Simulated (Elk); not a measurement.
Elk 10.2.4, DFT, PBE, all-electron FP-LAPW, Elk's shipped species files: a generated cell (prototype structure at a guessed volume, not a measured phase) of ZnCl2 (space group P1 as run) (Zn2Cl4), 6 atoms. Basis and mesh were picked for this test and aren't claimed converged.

* **cell**: 5.67, 5.67, 3.65 Å; 90, 90, 90°
* **task**: ground state
* **xctype**: 20
* **swidth**: 0.001 Hartree
* **k mesh (ngridk)**: 4×4×6
* **maxscl**: 100
* **rgkmax**: 7 (default)
* **empty states an atom (nempty)**: 4 (default)
* **epspot (Hartree)**: 1e-06 (default)
* **epsengy (Hartree)**: 0.0001 (default)
* **k-points after symmetry**: 96
* **largest matrix size**: 518
* **valence states**: 56

Settings of this run: mixtype = 3, mixsdb = 5, broydpm = [0.05, 0.15], tefvit = false; 4 threads, 1 BLAS thread.

```tsv
loop	total energy (Hartree)	RMS change in potential
1	-5446.05948202	-
2	-5446.07424953	0.4141297478
3	-5446.45349975	0.3951200708
4	-5446.33352664	0.3837141066
5	-5443.44852183	0.2489228142
6	-5440.52730654	0.1176863721
7	-5438.24101122	0.1816221101E-01
8	-5438.30813782	0.1590694473E-01
9	-5438.91371008	0.3434675092E-02
10	-5438.93565350	0.3184466139E-02
11	-5438.93525899	0.2038041937E-02
12	-5438.89909140	0.1711570370E-02
13	-5438.72271394	0.3793623668E-03
14	-5438.71381184	0.3059701520E-03
15	-5438.73619228	0.1561563091E-03
16	-5438.74959123	0.1112737036E-03
17	-5438.75319216	0.7577036072E-04
18	-5438.75549592	0.5181115549E-04
19	-5438.75738322	0.3637202437E-04
20	-5438.76002712	0.2481800600E-04
21	-5438.76124981	0.2001665154E-04
22	-5438.76147670	0.1792823071E-04
23	-5438.76039054	0.1066716563E-04
24	-5438.75995342	0.8855337308E-05
25	-5438.76007363	0.6832177275E-05
26	-5438.76021561	0.5683757266E-05
27	-5438.76019348	0.4450719419E-05
28	-5438.76019686	0.3974545820E-05
29	-5438.76043527	0.1840009061E-05
30	-5438.76057150	0.1358400073E-05
31	-5438.76069057	0.1028356648E-05
32	-5438.76071823	0.9285177655E-06
33	-5438.76070123	-
```

It converged after 33 self-consistent loops.

The cycle is slow. Which setting should be changed?

This is not unique; one that fits is broydpm = [0.4, 0.15] (default) (15 self-consistent loops) or broydpm = [0.4, 0.5] (15 self-consistent loops) or broydpm = [0.7, 0.15] (16 self-consistent loops) or broydpm = [0.4, 0.01] (17 self-consistent loops) or broydpm = [0.2, 0.15] (18 self-consistent loops), all else kept. The other changes of this size gave: broydpm = [0.1, 0.15] (25). The first change moves the result by: energy 0.079 meV/atom. Counts are of single runs.
